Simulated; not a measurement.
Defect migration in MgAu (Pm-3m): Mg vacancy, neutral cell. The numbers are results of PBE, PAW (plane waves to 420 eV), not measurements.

Cell of 36 host sites held at the relaxed PBE lattice; a 2×2×3 k-point mesh shifted by half a step; Fermi-Dirac width 0.10 eV, spin-restricted; finite-size errors left in. Static, classical nuclei. Spin-orbit coupling is left out. Forms of the defect that were not tried may lie lower.

Barriers: single points on a 3×3×4 k-point mesh shifted by half a step at the bands' geometries.

A. one Mg atom jumps into the vacancy from a nearby Mg site; the atom moves 3.29 Å along (0.00, -0.99, 0.00) of the unit cell; the moving atom starts with neighbours 4 Au at 2.83, 4 Au at 2.87; 4 Mg at 3.31, Mg at 3.32 Å and ends with 4 Au at 2.83, 4 Au at 2.87; 4 Mg at 3.31, Mg at 3.32 Å; saddle order not checked, on a symmetry element.
B. one Au neighbour of the other sublattice jumps into the vacancy and becomes an antisite; the atom moves 2.52 Å along (-0.45, 0.45, -0.42) of the unit cell; from a vacant Mg site with 8 nearest neighbours to a vacant Au site with 8 nearest neighbours, Au on the Mg site 2.86 Å away; the moving atom starts with neighbours Au at 3.21, 2 Au at 3.22, 2 Au at 3.35, Au at 3.40; 2 Mg at 2.83, Mg at 2.84, 2 Mg at 2.88, 2 Mg at 2.89 Å and ends with 2 Au at 2.89, Au at 2.91, 2 Au at 2.98, Au at 3.00, Au at 3.09; Mg at 2.92, 2 Mg at 3.02, 2 Mg at 3.36 Å; saddle order not checked, on a symmetry element.

A band can be held on a symmetry element, so unchecked saddle points there may be too high.

Q: Put the candidates in order of forward barrier, lowest first, for PBE, PAW.

A: B (0.36 eV), A (0.54 eV)
